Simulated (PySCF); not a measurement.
Gas-phase reaction: 3 MoO₂(OH)₂ + O₃ = 3 MoO₃ + 3 H₂O₂

Computed with PySCF (xtb for GFN2) and rigid-rotor harmonic-oscillator thermochemistry at 1 bar. S°(298 K) at PBE0/def2-TZVP differs from the NASA 1993 table for MoO₃ (+7 J/mol/K), H₂O₂ (-8 J/mol/K); whether the harmonic model or the table's entry is off was not settled. † marks an energy on the PBE0/def2-TZVP geometry and frequencies; other levels use their own. MP2 freezes the core. All species are closed-shell singlets. B3LYP is the form with VWN-RPA correlation. Mo: scalar-relativistic def2 core potential, no spin-orbit coupling. No R ln 2 is added for the mirror-image form of MoO₂(OH)₂, H₂O₂. MP2 isn't extrapolated to the basis-set limit; its ΔH°(298 K) is 988.3 kJ in def2-SVP and 982.1 kJ in def2-TZVPP. The harmonic model lacks anharmonicity and excited electronic states, which grow with temperature; levels with a mode under 35 cm⁻¹ are left out. Strong static correlation: O₃, MoO₃. Internal rotation in H₂O₂ is treated as a harmonic vibration of one conformer, which makes the entropy rough. Warning, point group unlike the PBE0 one: H₂O₂, MoO₂(OH)₂ (GFN2-xTB).

| level | ΔE electronic, kJ | ΔH°(298 K), kJ | ΔS°(298 K), J/K | ΔG°(2500 K), kJ |
|---|---|---|---|---|
| B3LYP/def2-TZVP† | 1010 | 1015 | 303 | 395 |
| GFN2-xTB | 1112 | 1119 | 302 | 504 |
| MP2/def2-TZVPP† | 977 | 982 | 303 | 361 |
| PBE/def2-TZVP† | 1013 | 1018 | 303 | 398 |
| PBE0/def2-SVP† | 1060 | 1066 | 303 | 445 |
| PBE0/def2-TZVP | 1030 | 1035 | 303 | 415 |
| ωB97M-V/def2-TZVP† | 1046 | 1051 | 303 | 430 |
| ωB97X-V/def2-TZVP† | 1053 | 1058 | 303 | 438 |
ΔH° is lowest at MP2/def2-TZVPP† and highest at GFN2-xTB. No reference value is set beside these.
